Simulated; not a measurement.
Defect migration in In2Si2O7 (C2/m): In vacancy, charge state -3. All values below come from PBE, PAW (plane waves to 420 eV).

88-site cell at the relaxed PBE lattice, the Γ point alone, smearing 0.01 eV, spin-restricted, no finite-size correction. Static, classical nuclei. The charge state is imposed; whether it is stable for some Fermi level was not computed. Forms of the defect that were not tried may lie lower.

One image of a converged migration path:

```xyz
87
Lattice="13.4404 0.0000 -0.0147 0.0000 8.7453 0.0000 -2.1269 0.0000 9.2850" Properties=species:S:1:pos:R:3 pbc="T T T"
In     2.3068     1.6800     4.6134
In    10.0428     1.7022     0.0222
In     8.9783     1.6585     4.6231
In     3.3436     7.1431    -0.0421
In     2.2679     7.0496     4.5854
In    10.0298     7.0734     0.0140
In     9.0241     7.0306     4.6278
Si     0.9711    -0.0197     1.9356
Si     0.0267     0.0629     6.5845
Si     7.8223     0.0775     1.8487
Si     6.7283    -0.0954     6.5051
Si     4.6964     0.0445     2.7515
Si     3.6529    -0.1598     7.2562
Si    11.3404    -0.0570     2.7622
Si    10.2999     0.0346     7.3866
O      4.4414     7.4210     3.6052
O      3.2477     7.3497     8.2609
O     10.9291     7.3421     3.6130
O      9.9948     7.4117     8.2600
O      1.0344     1.3754     1.1837
O      0.2967     1.3811     5.6124
O      8.2670     1.3987     1.0717
O      6.9328     1.2709     5.6139
O      1.3437     7.4199     0.9836
O      0.2638     7.4365     5.6918
O      8.0270     7.4033     1.0074
O      7.1491     7.3139     5.6371
O      4.3364     1.3650     3.6685
O      3.6988     1.2836     7.9906
O     11.0703     1.3241     3.6330
O      9.9609     1.3831     8.2455
O     -0.5066    -0.3079     2.5778
O     -1.5503     0.0636     7.0170
O      6.2277     0.2288     2.2374
O      5.1573    -0.4527     6.7150
O      3.8761     0.0630     1.3153
O      2.7469    -0.0551     5.8861
O     10.6544    -0.0343     1.2895
O      9.4950     0.0209     5.9554
O      1.9354    -0.0148     3.2797
O      0.9080     0.1008     7.9642
O      8.5668    -0.0233     3.3313
O      7.4736    -0.0362     7.9532
In    -0.0086     6.0551    -0.0078
In    -1.0911     6.1085     4.6598
In     6.7024     5.8731     0.0031
In     5.6861     6.0661     4.6751
In     0.0632     2.6968    -0.0424
In    -1.0718     2.7287     4.6365
In     4.4058     1.6603     0.0284
In     5.6360     2.7321     4.6809
Si     4.2838     4.5476     2.0035
Si     3.2877     4.4020     6.5315
Si    11.0868     4.3467     1.8773
Si    10.0516     4.4491     6.4907
Si     1.2170     4.4888     2.7798
Si     0.1393     4.3457     7.3812
Si     7.9229     4.3451     2.7042
Si     6.9966     4.4107     7.3320
O      0.9918     3.1083     3.6512
O     -0.1846     2.9987     8.2142
O      7.6409     3.0192     3.6787
O      7.0060     2.9963     8.0311
O      4.6487     5.8320     1.0447
O      3.5773     5.7496     5.5925
O     11.3894     5.7206     1.0046
O     10.4685     5.8090     5.6564
O      4.1357     3.1559     1.2456
O      3.5893     3.0575     5.5961
O     11.4666     3.0043     1.0242
O     10.2943     3.0631     5.6181
O      0.7703     5.8269     3.6467
O     -0.1331     5.7463     8.2441
O      7.7036     5.6983     3.6392
O      6.6214     5.7003     8.2954
O      2.7823     4.8788     2.5960
O      1.6821     4.3668     6.8584
O      9.5134     4.3077     2.2884
O      8.4741     4.7516     6.6968
O      0.4963     4.4214     1.3153
O     -0.7101     4.3900     5.9602
O      7.0306     4.3733     1.3862
O      6.0474     4.4016     5.9781
O      5.1776     4.4282     3.3753
O      4.0584     4.4048     7.9217
O     11.9059     4.3753     3.3033
O     10.7516     4.3948     7.9682
```
Cell charge -3.

Task: Which atoms (counted from 1) feel the largest forces?

Result: 
```tsv
atom	element	Fx	Fy	Fz (eV/Å)
50	In	-0.95	-0.03	-0.52
34	O	0.04	-0.13	0.10
41	O	0.01	0.11	0.08
```
